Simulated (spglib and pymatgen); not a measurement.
Space group P-62m (No. 189); a = b = 8.283 Å, c = 4.180 Å, α = β = 90.00°, γ = 120.00°

| atom | site | symmetry | x | y | z |
|---|---|---|---|---|---|
| Ho | 3f | m2m | 0.0000 | 0.2329 | 0.0000 |
| Ho | 3g | m2m | 0.3937 | 0.3937 | 0.5000 |
| Fe | 1b | -62m | 0.0000 | 0.0000 | 0.5000 |
| Bi | 2c | -6.. | 0.3333 | 0.6667 | 0.0000 |

Q: How many optical modes are there at Γ, of which symmetry, and which show in IR and Raman spectra?

A: Point group -6m2, 9 atoms in the primitive cell, 27 modes. Γ = 2A1' + 2A2' + 7E' + A1'' + 4A2'' + 2E''. Acoustic: E' + A2''. IR active: 6E' + 3A2''. Raman active: 2A1' + 6E' + 2E''. Silent: 2A2' + A1''. (Labels as in phonopy's character tables, standard setting.)

Coordinates from mp-30328 of the Materials Project (computed, not measured). By spglib and pymatgen, symprec 0.01 Å.
